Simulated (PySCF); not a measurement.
Gas-phase reaction: 2 SnH₂Cl₂ ⇌ SnHCl₃ + SnH₂ + HCl

Computed with PySCF and rigid-rotor harmonic-oscillator thermochemistry at 1 bar. † marks an energy on the PBE0/def2-TZVP geometry and frequencies; other levels use their own. MP2 and CCSD(T) freeze the core. All species are closed-shell singlets. Sn: scalar-relativistic def2 core potential, no spin-orbit coupling. SnH₂Cl₂, SnHCl₃, SnH₂: computed as isolated molecules; such fragments, hydroxides, amides, oligomers or adducts are transient or little studied in the gas. MP2 isn't extrapolated to the basis-set limit. CCSD(T) isn't extrapolated to the basis-set limit.

| level | ΔH°(298 K), kJ |
|---|---|
| CCSD(T)/def2-SVP† | … |
| CCSD(T)/def2-TZVPP† | … |
| HF/def2-TZVP† | 165 |
| M06-2X/def2-TZVP† | 179 |
| MP2/def2-SVP† | … |
| PBE/def2-SVP | … |
| PBE/def2-TZVP† | 155 |
| ωB97M-V/def2-TZVP† | 168 |

Problem. Fill in the missing entries.

Solution. 
- CCSD(T)/def2-SVP†, ΔH°(298 K), kJ: 151
- CCSD(T)/def2-TZVPP†, ΔH°(298 K), kJ: 162
- MP2/def2-SVP†, ΔH°(298 K), kJ: 168
- PBE/def2-SVP, ΔH°(298 K), kJ: 157
